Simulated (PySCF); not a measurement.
Gas-phase reaction: WOCl4 + 2 O = WO3 + 4 Cl

Computed with PySCF and rigid-rotor harmonic-oscillator thermochemistry at 1 bar. † marks an energy on the PBE0/def2-TZVP geometry and frequencies; other levels use their own. CCSD(T) freezes the core. Open shells (unrestricted): O (multiplicity 3, electronic degeneracy 9), Cl (multiplicity 2, electronic degeneracy 6); the rest are closed-shell singlets. Spin-orbit splitting is ignored; it lowers the true energy and changes the entropy of O, Cl. B3LYP is the form with VWN-RPA correlation. W: scalar-relativistic def2 core potential, no spin-orbit coupling. CCSD(T) isn't extrapolated to the basis-set limit. The harmonic model lacks anharmonicity and excited electronic states, which grow with temperature; levels with a mode under 35 cm⁻¹ are left out. Soft modes under 120 cm⁻¹ make the harmonic entropy rough for WOCl4. Warning, large T1 diagnostic: WO3, WOCl4 (CCSD(T)/def2-SVP†).

ΔH° and ΔS° at 298 K: B3LYP/def2-TZVP† 243 kJ, 249 J/K; CCSD(T)/def2-SVP† 242 kJ, 249 J/K; HF/def2-TZVP† 444 kJ, 249 J/K; M06-2X/def2-TZVP† 310 kJ, 249 J/K; PBE/def2-SVP 243 kJ, 245 J/K.

Task: With the heat capacities included, give log10 K (1 bar) at 500, 600, 800, 1800, 2500 K from B3LYP/def2-TZVP†, CCSD(T)/def2-SVP†, HF/def2-TZVP†, M06-2X/def2-TZVP†, PBE/def2-SVP.

Result: 
```csv
T (K),B3LYP/def2-TZVP†,CCSD(T)/def2-SVP†,HF/def2-TZVP†,M06-2X/def2-TZVP†,PBE/def2-SVP
500,-12.4,-12.4,-33.4,-19.4,-12.6
600,-8.3,-8.2,-25.8,-14.1,-8.5
800,-3.1,-3.1,-16.2,-7.5,-3.3
1800,5.4,5.4,-0.5,3.4,5.2
2500,7.2,7.2,3.0,5.8,7.0
```
